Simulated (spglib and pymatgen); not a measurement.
**Sr₂MnCu₂(SO)₂ structure problem**

An unreduced description of a crystal follows.

```
Sr2MnCu2(SO)2
1.0
   -4.17776    12.11477    12.69901
    1.02229     3.45647     8.52123
   -1.35621     7.56294     5.15425
Cu Mn O S Sr
2 1 2 2 2
Direct
  0.86054   0.41813   0.30119
  0.86054   0.91813   0.80119
  0.36054   0.66813   0.55119
  0.86054   0.16813   0.05119
  0.86054   0.66813   0.55119
  0.36054   0.49353   0.37659
  0.36054   0.84273   0.72579
  0.36054   0.26103   0.14409
  0.36054   0.07523   0.95829
```

### Question
Determine the space group and list the independent atoms.

### Answer
Tetragonal, point group 4/mmm, Pearson symbol tI18; the primitive cell holds 9 atoms. Sites, in one of the equivalent choices of origin:

Space group I4/mmm (No. 139); a = 4.1144 Å, b = 4.1144 Å, c = 17.5658 Å, α = 90.00°, β = 90.00°, γ = 90.00°

```json
[
 {"atom": "Sr", "site": "4e", "symmetry": "4mm", "x": "0.0000", "y": "0.0000", "z": "0.0929"},
 {"atom": "Mn", "site": "2b", "symmetry": "4/mmm", "x": "0.0000", "y": "0.0000", "z": "0.5000"},
 {"atom": "Cu", "site": "4d", "symmetry": "-4m2", "x": "0.0000", "y": "0.5000", "z": "0.2500"},
 {"atom": "S", "site": "4e", "symmetry": "4mm", "x": "0.0000", "y": "0.0000", "z": "0.3254"},
 {"atom": "O", "site": "4c", "symmetry": "mmm.", "x": "0.0000", "y": "0.5000", "z": "0.0000"}
]
```

Structure: Materials Project mp-551219, relaxed with DFT. Analysis: spglib and pymatgen, 0.01 Å.
